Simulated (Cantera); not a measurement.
Predominance diagram of Li at 1900 K against the partial pressures of O₂ and F₂ (log10, bar). Source: NASA polynomial tables (part measured, part estimated), evaluated in Cantera. Candidates: Li(l), LiF(l), Li₂O(l). Only these pure phases compete in this equilibrium. Not in the tables: the peroxide.

Q: Which phase is stable at these pairs, and which metal-bearing vapour leads over it? (-3.2, -16.3); (-2.7, -5.4); (-1.1, -19); (-2.7, -14.9); (-5.9, -6.8); (-4.3, -2.7); (-7, -14.9)

A: 
```csv
log p(O₂),log p(F₂),phase,chief vapour,log p (bar)
-3.2,-16.3,LiF(l),LiF,-0.4
-2.7,-5.4,LiF(l),LiF,-0.4
-1.1,-19,Li₂O(l),LiF,-1.9
-2.7,-14.9,LiF(l),LiF,-0.4
-5.9,-6.8,LiF(l),LiF,-0.4
-4.3,-2.7,LiF(l),LiF,-0.4
-7,-14.9,LiF(l),LiF,-0.4
```
